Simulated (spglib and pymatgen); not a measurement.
Space group R-3, hexagonal axes (No. 148); a = b = 5.2298 Å, c = 15.2984 Å, α = β = 90.00°, γ = 120.00°

| atom | site | symmetry | x | y | z |
|---|---|---|---|---|---|
| Sn | 3a | -3. | 0.0000 | 0.0000 | 0.0000 |
| Hg | 3b | -3. | 0.0000 | 0.0000 | 0.5000 |
| F | 18f | 1 | 0.3560 | 0.0295 | 0.2575 |

### Question
Expand the sites to the full conventional cell.

### Answer
24 atoms, in fractional coordinates:

```tsv
atom	x	y	z
Sn	0.0000	0.0000	0.0000
Sn	0.3333	0.6667	0.6667
Sn	0.6667	0.3333	0.3333
Hg	0.0000	0.0000	0.5000
Hg	0.3333	0.6667	0.1667
Hg	0.6667	0.3333	0.8333
F	0.0068	0.3107	0.9242
F	0.0227	0.3628	0.5908
F	0.0295	0.6735	0.7425
F	0.3038	0.9932	0.9242
F	0.3107	0.3038	0.0758
F	0.3265	0.3560	0.7425
F	0.3402	0.9773	0.5908
F	0.3560	0.0295	0.2575
F	0.3628	0.3402	0.4092
F	0.6372	0.6598	0.5908
F	0.6440	0.9705	0.7425
F	0.6598	0.0227	0.4092
F	0.6735	0.6440	0.2575
F	0.6893	0.6962	0.9242
F	0.6962	0.0068	0.0758
F	0.9705	0.3265	0.2575
F	0.9773	0.6372	0.4092
F	0.9932	0.6893	0.0758
```

Coordinates from mp-36508 of the Materials Project (computed, not measured). Analysis: spglib and pymatgen, 0.01 Å.
